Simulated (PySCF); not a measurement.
Gas-phase reaction: 3 SiHF + 2 HF = 2 SiHF2 + SiH3F

Energies from PySCF, thermal terms from the rigid-rotor harmonic-oscillator model, ideal gas at 1 bar. † marks an energy on the PBE0/def2-TZVP geometry and frequencies; other levels use their own. MP2 freezes the core. Open shells (unrestricted): SiHF2 (multiplicity 2); the rest are closed-shell singlets. SiHF, SiHF2: computed as isolated molecules; such fragments, hydroxides, amides, oligomers or adducts are transient or little studied in the gas. MP2 isn't extrapolated to the basis-set limit; its ΔH°(298 K) is -539.2 kJ in def2-SVP and -565.9 kJ in def2-TZVPP. The harmonic model lacks anharmonicity and excited electronic states, which grow with temperature; levels with a mode under 35 cm⁻¹ are left out.

ΔH° and ΔS° at 298 K: M06-2X/def2-TZVP† -561 kJ, -282 J/K; MP2/def2-SVP† -539 kJ, -282 J/K; PBE/def2-SVP -539 kJ, -280 J/K.

Task: With the heat capacities included, give log10 K (1 bar) at 500, 800, 1000, 1200, 1400 K from M06-2X/def2-TZVP†, MP2/def2-SVP†, PBE/def2-SVP.

Result: 
```csv
T (K),M06-2X/def2-TZVP†,MP2/def2-SVP†,PBE/def2-SVP
500,43.8,41.5,41.6
800,21.8,20.3,20.4
1000,14.5,13.3,13.4
1200,9.6,8.7,8.8
1400,6.2,5.4,5.5
```
